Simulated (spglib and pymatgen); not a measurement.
CeGa$_{3}$Cu in I-4m2

Space group I-4m2 (No. 119); a = 4.1988 Å, b = 4.1988 Å, c = 10.4845 Å, α = 90.00°, β = 90.00°, γ = 90.00°

```json
[
 {"atom": "Ce", "site": "2a", "symmetry": "-4m2", "x": "0.0000", "y": "0.0000", "z": "0.0000"},
 {"atom": "Ga", "site": "4e", "symmetry": "2mm.", "x": "0.0000", "y": "0.0000", "z": "0.3817"},
 {"atom": "Ga", "site": "2c", "symmetry": "-4m2", "x": "0.0000", "y": "0.5000", "z": "0.2500"},
 {"atom": "Cu", "site": "2d", "symmetry": "-4m2", "x": "0.5000", "y": "0.0000", "z": "0.2500"}
]
```

Task: How many optical modes are there at Γ, of which symmetry, and which show in IR and Raman spectra?

Result: Point group -42m, 5 atoms in the primitive cell, 15 modes. Γ = A1 + 4B2 + 5E. Acoustic: B2 + E. IR active: 3B2 + 4E. Raman active: A1 + 3B2 + 4E. Silent: none. (Labels as in phonopy's character tables, standard setting.)

Coordinates from mp-1226613 of the Materials Project (computed, not measured). Analysis: spglib and pymatgen, 0.01 Å.
